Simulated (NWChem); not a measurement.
# C2H3AlF2; SMILES C=[CH][Al]([F])[F]

```xyz
8

Al    -0.0282     0.4804     0.0000
F     -0.9296     1.8700     0.0000
F      1.6208     0.6538     0.0000
C     -0.7901    -1.2809     0.0000
C      0.0079    -2.3606     0.0000
H     -1.8750    -1.4486     0.0000
H     -0.3886    -3.3840     0.0000
H      1.1013    -2.2771     0.0000
```
Atoms are numbered in this order, from 1.

Results from NWChem. Medium grid unless said otherwise, to which SCAN and Minnesota functionals are sensitive. Geometry: optimised at PBE0/def2-SVP. Hybrids' shares of exact exchange are those that their runs print; pure functionals count as 0. The functionals differ in more than this share.

| row | share of exact exchange | orbital gap (eV) |
|---|---|---|
| PBE/def2-SVP | 0.00 | 5.17 |
| N12/def2-SVP | 0.00 | 5.15 |
| TPSSh/def2-SVP | 0.10 | withheld |
| B3LYP/def2-SVP | 0.20 | 6.75 |
| M05-2X/def2-SVP | 0.56 | 9.45 |

Task: Fit a straight line of the last column on the one before it, predict the withheld value, and compare with the run.

Result: 
1. Means of the 4 shown rows: x = 0.190, y = 6.630. Slope Σ(x − x̄)(y − ȳ)/Σ(x − x̄)² = 1.603/0.2092 = 7.663; intercept 5.174.
2. The shown rows scatter about the line by 0.026 (root mean square); the largest residual is +0.04, at B3LYP/def2-SVP.
3. At x = 0.10 (TPSSh/def2-SVP; inside the shown range) the line gives 5.94.
4. The run gives 6.15, +0.21 from the line, 8.1 times the scatter.
